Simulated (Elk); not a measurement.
Input and output of a self-consistent single point for Li₃N (P6/mmm, 4 atoms in the cell) (Elk).

Method of the run: PBE, all-electron FP-LAPW, Elk's shipped species files, LAPW+lo basis (Elk).

The change in words: lattice scaled by 0.98. Reference geometry:
```xyz
4
Lattice="3.5726 0.0000 0.0000 -1.7863 3.0939 0.0000 0.0000 0.0000 3.8149" Properties=species:S:1:pos:R:3 pbc="T T T"
Li     0.0000     0.0000     1.9075
Li     0.0000     2.0626     0.0000
Li     1.7863     1.0313     0.0000
N      0.0000     0.0000     0.0000
```

Reference input (self-consistent single point, DFT, PBE, all-electron FP-LAPW, Elk's shipped species files, LAPW+lo basis): xctype = 20; rgkmax = 8; stype = 0; swidth = 0.0001 Ha; ngridk = 6 6 5; gmaxvr = 16 1/bohr; nxoapwlo = 1; rmtscf = 0.93. This run's input differs from it in these lines:

```diff
@@ -25,8 +25,8 @@
 scale
-  6.751141005
+  6.6161186
 
 avec
-    1.0000000000    0.0000000021    0.0000000000
-   -0.5000000018    0.8660254027    0.0000000000
-    0.0000000000    0.0000000000    1.0678470657
+    1.0000000000    0.0000000590    0.0000000000
+   -0.5000000511    0.8660253743    0.0000000000
+    0.0000000000    0.0000000000    1.0678469246
```

Output (repeated stretches shortened):

```
│ Self-consistent loop started │
│ Loop number : 1 │
 total energy                :     -83.2545234922
│ Loop number : 2 │
 total energy                :     -83.1012897443
RMS change in Kohn-Sham potential (target) :    27.08563552     (  0.1000000000E-05)
Absolute change in total energy (target)   :   0.1532337479     (  0.1000000000E-03)
│ Loop number : 3 │
 total energy                :     -82.6714234597
RMS change in Kohn-Sham potential (target) :    23.46832133     (  0.1000000000E-05)
Absolute change in total energy (target)   :   0.4681747215     (  0.1000000000E-03)
│ Loop number : 4 │
   [... lines left out ...]
Absolute change in total energy (target)   :   0.6337374899E-05 (  0.1000000000E-03)
│ Loop number : 18 │
 total energy                :     -77.4181875018
RMS change in Kohn-Sham potential (target) :   0.2653987400E-05 (  0.1000000000E-05)
Absolute change in total energy (target)   :   0.2448052030E-05 (  0.1000000000E-03)
│ Loop number : 19 │
 total energy                :     -77.4181869640
RMS change in Kohn-Sham potential (target) :   0.4122227863E-06 (  0.1000000000E-05)
Absolute change in total energy (target)   :   0.1149813883E-05 (  0.1000000000E-03)
Convergence targets achieved

│ Loop number : 20 │

Energies :
 Fermi                       :     0.659379138859E-01
 total energy                :     -77.4181868466

Density of states at Fermi energy :   0.8521179207E-05
 (states/Hartree/unit cell)

Estimated indirect band gap :   0.5295355565E-01
 from k-point     15 to k-point      1
Estimated direct band gap   :   0.6055551443E-01
 at k-point      1

Charges :
 core                        :    2.000000000
 valence                     :    14.00000000
 interstitial                :    3.260196021
 muffin-tins (core leakage)
  species :    1 (Li)
   atom    1                 :    2.202172265     (   0.000000000    )
   atom    2                 :    2.213608814     (   0.000000000    )
   atom    3                 :    2.213608814     (   0.000000000    )
  species :    2 (N)
   atom    1                 :    6.110414086     (  0.6895782958E-06)
 total in muffin-tins        :    12.73980398
 total calculated charge     :    16.00388345
 total charge                :    16.00000000
 error                       :   0.3883453780E-02

│ Self-consistent loop stopped │
```

The run converged in 20 iterations. The count includes the last loop, which Elk runs after its targets are met. Against the reference run the total energy rises by 20.4 meV/atom and the gap on the mesh goes from 1.271 to 1.441 eV.

The starting cell comes from a database of computed structures (which also holds hypothetical and non-ambient phases and stackings), without a prior relaxation at this level. Its lattice was rescaled by a random factor within 2.5 % of one. For this run, on top of that: lattice scaled by 0.98. Values depend on the basis (sphere radii, cutoffs, local orbitals), which need not be converged.
